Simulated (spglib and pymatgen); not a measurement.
**NdCdPd: a form to analyse**

A powder of NdCdPd is hexagonal.

Simulated powder pattern, Co Kα, λ = 1.79026 Å (kinematic, ideal powder, no thermal factors, no anomalous dispersion; the 18 strongest lines at most, above 1 %, up to 2θ = 90°):

| 2θ (°) | I/Imax (%) |
|---|---|
| 31.16 | 5.1 |
| 37.52 | 100 |
| 40.79 | 91 |
| 41.62 | 49 |
| 47.51 | 36 |
| 49.54 | 26 |
| 52.75 | 25 |
| 55.44 | 3.9 |
| 57.92 | 11 |
| 64.37 | 15 |
| 69.34 | 22 |
| 73.70 | 19 |
| 75.96 | 5.4 |
| 77.52 | 30 |
| 81.72 | 6.4 |
| 82.16 | 8.3 |
| 84.35 | 4.7 |
| 89.78 | 9.1 |

Q: Index the lines and give the lattice centring and cell parameters.

A: Centring P, a = b = 7.6972 Å, c = 4.0301 Å, α = β = 90.00°, γ = 120.00°. Lines: 31.16° (2 0 -2 0), 37.52° (1 1 -2 1), 40.79° (2 0 -2 1), 41.62° (2 1 -3 0), 47.51° (3 0 -3 0), 49.54° (2 1 -3 1), 52.75° (0002), 55.44° (2 2 -4 0), 57.92° (3 1 -4 0), 64.37° (3 1 -4 1), 69.34° (2 1 -3 2), 73.70° (3 0 -3 2), 75.96° (4 1 -5 0), 77.52° (3 2 -5 1), 81.72° (4 1 -5 1), 82.16° (3 1 -4 2), 84.35° (5 0 -5 0), 89.78° (1 1 -2 3). The structure behind the pattern has space group P-62m (No. 189); the lines alone need not fix it.

The structure is the DFT-relaxed one (GGA, GGA+U or r2SCAN) of Materials Project entry mp-1206604. Worked out with spglib and pymatgen to 0.01 Å.
